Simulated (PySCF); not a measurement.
Gas-phase reaction: SiH2(NH2)2 + Si ⇌ 2 HSiNH2

Computed with PySCF and rigid-rotor harmonic-oscillator thermochemistry at 1 bar. † marks an energy on the PBE0/def2-TZVP geometry and frequencies; other levels use their own. MP2 and CCSD(T) freeze the core. 6-31G* has spherical d functions here. Open shells (unrestricted): Si (multiplicity 3); the rest are closed-shell singlets. Spin-orbit splitting is ignored; it lowers the true energy and changes the entropy of Si. B3LYP is the form with VWN-RPA correlation. SiH2(NH2)2, HSiNH2: computed as isolated molecules; such fragments, hydroxides, amides, oligomers or adducts are transient or little studied in the gas. MP2 isn't extrapolated to the basis-set limit. CCSD(T) isn't extrapolated to the basis-set limit.

| level | ΔH°(298 K), kJ |
|---|---|
| B3LYP/6-31G* | ___ |
| CCSD(T)/def2-TZVPP† | ___ |
| MP2/def2-SVP† | -64 |
| MP2/def2-TZVPP† | -60 |
| PBE0/def2-SVP† | ___ |
| ωB97X-V/def2-TZVP† | -84 |

Question: Some entries are withheld; supply them.

Answer: 
- B3LYP/6-31G*, ΔH°(298 K), kJ: -101
- CCSD(T)/def2-TZVPP†, ΔH°(298 K), kJ: -74
- PBE0/def2-SVP†, ΔH°(298 K), kJ: -86
